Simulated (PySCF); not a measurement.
Gas-phase reaction: SnH4 + 2 SnCl2 = HCl + 3 SnHCl

Computed with PySCF (xtb for GFN2) and rigid-rotor harmonic-oscillator thermochemistry at 1 bar. † marks an energy on the PBE0/def2-TZVP geometry and frequencies; other levels use their own. CCSD(T) freezes the core. All species are closed-shell singlets. B3LYP is the form with VWN-RPA correlation. Sn: scalar-relativistic def2 core potential, no spin-orbit coupling. SnHCl: computed as isolated molecules; such fragments, hydroxides, amides, oligomers or adducts are transient or little studied in the gas. CCSD(T) isn't extrapolated to the basis-set limit; its ΔH°(298 K) is 224.0 kJ in def2-SVP and 235.1 kJ in def2-TZVPP. The harmonic model lacks anharmonicity and excited electronic states, which grow with temperature; levels with a mode under 35 cm⁻¹ are left out. Soft modes under 120 cm⁻¹ make the harmonic entropy rough for SnCl2.

ΔH° and ΔS° at 298 K: B3LYP/def2-TZVP† 220 kJ, 168 J/K; CCSD(T)/def2-SVP† 224 kJ, 168 J/K; GFN2-xTB 123 kJ, 172 J/K; HF/def2-TZVP† 216 kJ, 168 J/K.

### Question
With the heat capacities included, give log10 K (1 bar) at 1200, 1400, 1800, 2000, 2500 K from B3LYP/def2-TZVP†, CCSD(T)/def2-SVP†, GFN2-xTB, HF/def2-TZVP†.

### Answer
```csv
T (K),B3LYP/def2-TZVP†,CCSD(T)/def2-SVP†,GFN2-xTB,HF/def2-TZVP†
1200,-0.9,-1.1,3.7,-0.8
1400,0.4,0.3,4.4,0.5
1800,2.1,2.0,5.4,2.2
2000,2.7,2.6,5.8,2.8
2500,3.8,3.7,6.3,3.9
```
